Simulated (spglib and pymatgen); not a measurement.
An unreduced description of a crystal follows.

```xyz
24
Lattice="7.7186 0.0000 0.0000 0.0000 0.0000 -10.3090 7.7186 10.3619 0.0000" Properties=species:S:1:pos:R:3 pbc="T T T"
Br     2.5826     1.1849    -5.3775
Br    10.3012    10.0271    -9.4403
Br     7.8080     8.6707    -6.7535
Br     6.4419     1.1849    -4.2858
Br     3.7981     3.4898    -8.0642
Br     7.6574     7.7222    -2.9097
Br     3.9488     2.5412    -1.5990
Br     9.0235     4.8461    -5.3775
Br    11.6673     8.6707    -2.9097
Br     9.0235     6.3658    -9.4403
Br     7.6574     3.4898    -1.5990
Br     5.1642     6.3658    -0.2230
Br     7.8080     2.5412    -8.0642
Br    14.1605    10.0271    -0.2230
Br     5.1642     4.8461    -4.2858
Br    11.5167     7.7222    -6.7535
Fe     9.6624     8.1964    -8.1219
Fe    13.5217     8.1964    -1.5414
Fe     5.8031     3.0155    -2.9673
Fe     9.6624     3.0155    -6.6959
K      1.3659     0.4250    -2.2544
K     10.2403     5.6060    -2.2544
K      5.2252     0.4250    -7.4089
K      6.3810     5.6060    -7.4089
```

Problem. Determine the space group and list the independent atoms.

Solution. Orthorhombic, point group mmm, Pearson symbol oP24; the primitive cell holds 24 atoms. Sites, in one of the equivalent choices of origin:

Space group Pnna (No. 52); a = 7.719 Å, b = 10.362 Å, c = 10.309 Å, α = β = γ = 90.00°

| atom | site | symmetry | x | y | z |
|---|---|---|---|---|---|
| K | 4d | 2.. | 0.3249 | 0.2500 | 0.2500 |
| Fe | 4c | ..2 | 0.7500 | 0.0000 | 0.1808 |
| Br | 8e | 1 | 0.6672 | 0.1767 | 0.0529 |
| Br | 8e | 1 | 0.4902 | 0.0458 | 0.6864 |

The structure is the DFT-relaxed one (GGA, GGA+U or r2SCAN) of Materials Project entry mp-1211520. Worked out with spglib and pymatgen to 0.01 Å.
